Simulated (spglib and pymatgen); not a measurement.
Space group Amm2 (No. 38); a = 4.338 Å, b = 3.844 Å, c = 10.891 Å, α = 90.00°, β = 90.00°, γ = 90.00°

```csv
atom,site,symmetry,x,y,z
Ce,2a,mm2,0.0000,0.0000,0.8604
Ce,2b,mm2,0.5000,0.5000,0.6358
Ni,2a,mm2,0.0000,0.0000,0.5859
Pt,2b,mm2,0.5000,0.5000,0.9180
```

### Question
Which lines does a powder of this crystal give with Fe Kα radiation (λ = 1.93735 Å)?

### Answer
Simulated powder pattern, Fe Kα, λ = 1.93735 Å (kinematic, ideal powder, no thermal factors, no anomalous dispersion; the 30 strongest lines at most, above 1 %, up to 2θ = 90°):

```
2θ (°)  d (Å)  I/Imax (%)    hkl
------  -----  ----------  -----
20.49   5.446          20  (002)
25.81   4.338          10  (100)
31.00   3.625         4.7  (011)
33.18   3.393         5.2  (102)
40.76   2.781         100  (111)
41.68   2.723          30  (004)
43.06   2.639          25  (013)
49.67   2.306          23  (104)
50.89   2.255          69  (113)
53.06   2.169          27  (200)
57.47   2.015         3.0  (202)
60.53   1.922          18  (020)
61.48   1.895         2.7  (015)
62.73   1.861         1.5  (211)
64.50   1.815         1.0  (006)
64.62   1.812         2.2  (022)
66.91   1.757         1.8  (120)
67.81   1.737         4.3  (115)
69.64   1.696          14  (204)
70.63   1.676          13  (213)
70.69   1.675         7.0  (106)
70.80   1.672         1.3  (122)
76.19   1.570          11  (024)
82.01   1.476          12  (124)
84.39   1.442          14  (017)
84.67   1.438          15  (220)
85.50   1.427         2.4  (215)
88.30   1.391         2.2  (222)
```

Coordinates from mp-1226780 of the Materials Project (computed, not measured). Worked out with spglib and pymatgen to 0.01 Å.
